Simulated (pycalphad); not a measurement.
Source of the numbers: pycalphad with the COST 507 light-alloy database (1999); pressure 1 atm. The data set is of 1999 and partly superseded. Diffusion is slow at the low end, where real alloys seldom reach equilibrium.

Molar enthalpy of Zn-4.27Cu (at.%) in equilibrium (SER reference):

```tsv
T (K)	H (kJ/mol)	phases
850	21.69	liquid
810	20.44	liquid
790	19.81	liquid
770	19.19	liquid
730	16.99	liquid + hcp
690	9.74	hcp (Zn) + hcp
670	9.13	hcp (Zn) + hcp
650	8.53	hcp (Zn) + hcp
610	7.34	hcp (Zn) + hcp
570	6.18	hcp (Zn) + hcp
530	5.03	hcp (Zn) + hcp
490	3.91	hcp (Zn) + hcp
450	2.81	hcp (Zn) + hcp
410	1.72	hcp (Zn) + hcp
370	0.66	hcp (Zn) + hcp
330	-0.39	hcp (Zn) + hcp
```

Cooling from 770 K to 690 K, across the freezing range, releases 9.5 kJ/mol, or 145 J/g. The slope is 31 J/(mol K) in the liquid and 30 J/(mol K) just below the solidus, where it includes any heat of precipitation. Liquidus 767 K, solidus 694 K. Changes were sought between steps of 20 K, so a narrower field can be missed.

In Cu-Zn the hcp model also describes the ε phase near CuZn₄.
